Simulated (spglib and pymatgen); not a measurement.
Here is the system:

```
Li4Mg
1.0
    1.53374     0.88550    12.76127
   -1.53374     0.88550    12.76127
    0.00000    -1.77100    12.76127
Li Mg
4 1
Direct
  0.40001   0.40001   0.40001
  0.59999   0.59999   0.59999
  0.80002   0.80002   0.80002
  0.19998   0.19998   0.19998
  0.00000   0.00000   0.00000
```

### Question
What is the symmetry of this crystal? Give space group, standard cell and sites.

### Answer
Trigonal, point group -3m, Pearson symbol hR5; the primitive cell holds 5 atoms. Sites, in one of the equivalent choices of origin:

Space group R-3m, hexagonal axes (No. 166); a = b = 3.0675 Å, c = 38.2838 Å, α = β = 90.00°, γ = 120.00°

```
atom  site  symmetry       x       y       z
----  ----  --------  ------  ------  ------
Li      6c        3m  0.0000  0.0000  0.4000
Li      6c        3m  0.0000  0.0000  0.2000
Mg      3a       -3m  0.0000  0.0000  0.0000
```

The structure is the DFT-relaxed one (GGA, GGA+U or r2SCAN) of Materials Project entry mp-1222419. Worked out with spglib and pymatgen to 0.01 Å.
